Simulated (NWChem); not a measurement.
Molecule: C3H6OSi; SMILES C1=C[SiH2]CO1

```xyz
11

C      0.8198     1.1918     0.0000
C      1.3516    -0.0468     0.0000
Si    -0.0443    -1.2565     0.0000
C     -1.3075     0.1989     0.0000
O     -0.5148     1.4226     0.0000
H      1.3735     2.1286     0.0000
H      2.4263    -0.1811     0.0000
H     -0.1723    -2.1353     1.1973
H     -0.1723    -2.1353    -1.1973
H     -1.9501     0.2346     0.8854
H     -1.9501     0.2346    -0.8854
```
Atoms are numbered in this order, from 1.

Computed with NWChem. Medium grid unless said otherwise, to which SCAN and Minnesota functionals are sensitive. Structure relaxed at the B3LYP/6-31G* (spherical d) level. Hybrids' shares of exact exchange are those that their runs print; pure functionals count as 0. The functionals differ in more than this share.

```
row              share of exact exchange  orbital gap (eV)
---------------  -----------------------  ----------------
PBE/def2-SVP                        0.00              4.75
r2SCAN/def2-SVP                     0.00              5.18
TPSSh/def2-SVP                      0.10              5.81
B3LYP/def2-SVP                      0.20          withheld
M06-2X/def2-SVP                     0.54              9.08
```

Question: Fit a straight line of the last column on the one before it, predict the withheld value, and compare with the run.

Answer: 
1. Means of the 4 shown rows: x = 0.160, y = 6.205. Slope Σ(x − x̄)(y − ȳ)/Σ(x − x̄)² = 1.513/0.1992 = 7.595; intercept 4.990.
2. The shown rows scatter about the line by 0.156 (root mean square); the largest residual is -0.24, at PBE/def2-SVP.
3. At x = 0.20 (B3LYP/def2-SVP; inside the shown range) the line gives 6.51.
4. The run gives 6.49, -0.02 from the line, 0.1 times the scatter.
